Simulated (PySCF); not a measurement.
Gas-phase reaction: 2 BF₂OH + 3 H₂ = 2 BH₂ + 2 F₂ + 2 H₂O

Method: PySCF energies (xtb for GFN2) plus ideal-gas RRHO corrections (1 bar). † marks an energy on the PBE0/def2-TZVP geometry and frequencies; other levels use their own. MP2 and CCSD(T) freeze the core. 6-31G* has spherical d functions here. Open shells (unrestricted): BH₂ (multiplicity 2); the rest are closed-shell singlets. GFN2 has no spin-polarisation term. B3LYP is the form with VWN-RPA correlation. BF₂OH: computed as isolated molecules; such fragments, hydroxides, amides, oligomers or adducts are transient or little studied in the gas. MP2 isn't extrapolated to the basis-set limit. CCSD(T) isn't extrapolated to the basis-set limit.

```json
[
 {"level": "B3LYP/6-31G*", "ΔH°(298 K), kJ": "2365"},
 {"level": "B3LYP/def2-TZVP†", "ΔH°(298 K), kJ": "2327"},
 {"level": "CCSD(T)/def2-TZVPP†", "ΔH°(298 K), kJ": "?"},
 {"level": "GFN2-xTB", "ΔH°(298 K), kJ": "1965"},
 {"level": "MP2/def2-SVP†", "ΔH°(298 K), kJ": "2458"},
 {"level": "MP2/def2-TZVPP†", "ΔH°(298 K), kJ": "2411"},
 {"level": "PBE/def2-SVP", "ΔH°(298 K), kJ": "?"},
 {"level": "PBE0/def2-SVP†", "ΔH°(298 K), kJ": "2393"},
 {"level": "PBE0/def2-TZVP", "ΔH°(298 K), kJ": "?"},
 {"level": "r2SCAN/def2-TZVP†", "ΔH°(298 K), kJ": "?"},
 {"level": "ωB97M-V/def2-TZVP†", "ΔH°(298 K), kJ": "2372"}
]
```

Complete the blanks.


- CCSD(T)/def2-TZVPP†, ΔH°(298 K), kJ: 2336
- PBE/def2-SVP, ΔH°(298 K), kJ: 2355
- PBE0/def2-TZVP, ΔH°(298 K), kJ: 2329
- r2SCAN/def2-TZVP†, ΔH°(298 K), kJ: 2345
